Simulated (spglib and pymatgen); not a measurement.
# Ba$_{2}$Gd(CuO$_{2}$)$_{4}$ in Cmmm

Space group Cmmm (No. 65); a = 3.915 Å, b = 27.397 Å, c = 3.900 Å, α = β = γ = 90.00°

| atom | site | symmetry | x | y | z |
|---|---|---|---|---|---|
| Ba | 4j | m2m | 0.5000 | 0.1354 | 0.5000 |
| Gd | 2c | mmm | 0.0000 | 0.5000 | 0.5000 |
| Cu | 4i | m2m | 0.0000 | 0.0616 | 0.0000 |
| Cu | 4i | m2m | 0.0000 | 0.2126 | 0.0000 |
| O | 4i | m2m | 0.0000 | 0.1452 | 0.0000 |
| O | 4i | m2m | 0.0000 | 0.4474 | 0.0000 |
| O | 4i | m2m | 0.0000 | 0.2819 | 0.0000 |
| O | 4j | m2m | 0.5000 | 0.4474 | 0.5000 |

Q: Generate every atomic position in the conventional cell.

A: 30 atoms, in fractional coordinates:

| atom | x | y | z |
|---|---|---|---|
| Ba | 0.0000 | 0.3646 | 0.5000 |
| Ba | 0.0000 | 0.6354 | 0.5000 |
| Ba | 0.5000 | 0.1354 | 0.5000 |
| Ba | 0.5000 | 0.8646 | 0.5000 |
| Gd | 0.0000 | 0.5000 | 0.5000 |
| Gd | 0.5000 | 0.0000 | 0.5000 |
| Cu | 0.0000 | 0.0616 | 0.0000 |
| Cu | 0.0000 | 0.9384 | 0.0000 |
| Cu | 0.5000 | 0.4384 | 0.0000 |
| Cu | 0.5000 | 0.5616 | 0.0000 |
| Cu | 0.0000 | 0.2126 | 0.0000 |
| Cu | 0.0000 | 0.7874 | 0.0000 |
| Cu | 0.5000 | 0.2874 | 0.0000 |
| Cu | 0.5000 | 0.7126 | 0.0000 |
| O | 0.0000 | 0.1452 | 0.0000 |
| O | 0.0000 | 0.8548 | 0.0000 |
| O | 0.5000 | 0.3548 | 0.0000 |
| O | 0.5000 | 0.6452 | 0.0000 |
| O | 0.0000 | 0.4474 | 0.0000 |
| O | 0.0000 | 0.5526 | 0.0000 |
| O | 0.5000 | 0.0526 | 0.0000 |
| O | 0.5000 | 0.9474 | 0.0000 |
| O | 0.0000 | 0.2819 | 0.0000 |
| O | 0.0000 | 0.7181 | 0.0000 |
| O | 0.5000 | 0.2181 | 0.0000 |
| O | 0.5000 | 0.7819 | 0.0000 |
| O | 0.0000 | 0.0526 | 0.5000 |
| O | 0.0000 | 0.9474 | 0.5000 |
| O | 0.5000 | 0.4474 | 0.5000 |
| O | 0.5000 | 0.5526 | 0.5000 |

Coordinates from mp-1214720 of the Materials Project (computed, not measured). Worked out with spglib and pymatgen to 0.01 Å.
